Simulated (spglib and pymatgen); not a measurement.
```cif
data_Co4P24Re10
_chemical_formula_sum 'Co4 Re10 P24'
_space_group_name_H-M_alt 'Pnnm'
_space_group_IT_number 58
_space_group_name_Hall '-P 2 2n'
_cell_length_a 11.92649
_cell_length_b 14.91046
_cell_length_c 3.06009
_cell_angle_alpha 90.000
_cell_angle_beta 90.000
_cell_angle_gamma 90.000
loop_
_atom_site_label
_atom_site_type_symbol
_atom_site_symmetry_multiplicity
_atom_site_Wyckoff_symbol
_atom_site_fract_x
_atom_site_fract_y
_atom_site_fract_z
_atom_site_occupancy
Co1 Co 4 g 0.63100 0.15450 0.00000 1
Re1 Re 4 g 0.18220 0.60080 0.00000 1
Re2 Re 4 g 0.42280 0.24210 0.00000 1
Re3 Re 2 a 0.00000 0.00000 0.00000 1
P1 P 4 g 0.07720 0.23810 0.00000 1
P2 P 4 g 0.15420 0.09950 0.00000 1
P3 P 4 g 0.39980 0.40460 0.00000 1
P4 P 4 g 0.22550 0.75780 0.00000 1
P5 P 4 g 0.47200 0.07370 0.00000 1
P6 P 4 g 0.21160 0.43710 0.00000 1
```

How many optical modes are there at Γ, of which symmetry, and which show in IR and Raman spectra?

Point group mmm, 38 atoms in the primitive cell, 114 modes. Γ = 18Ag + 18B1g + 9B2g + 9B3g + 10Au + 10B1u + 20B2u + 20B3u. Acoustic: B1u + B2u + B3u. IR active: 9B1u + 19B2u + 19B3u. Raman active: 18Ag + 18B1g + 9B2g + 9B3g. Silent: 10Au. (Labels as in phonopy's character tables, standard setting.)

Which tensor components does the point group allow?

Point group: mmm
Centre of inversion: yes
Chiral (Sohncke) group: no
Spontaneous polarisation: forbidden
Dielectric tensor: 3 independent; non-zero ε11, ε22, ε33
Piezoelectric tensor: all zero
Elastic tensor: 9 independent; non-zero C11, C12, C13, C22, C23, C33, C44, C55, C66

(Cartesian frame: a along x, b in the xy plane; Voigt indices.)

Coordinates from mp-1199584 of the Materials Project (computed, not measured). Worked out with spglib and pymatgen to 0.01 Å.
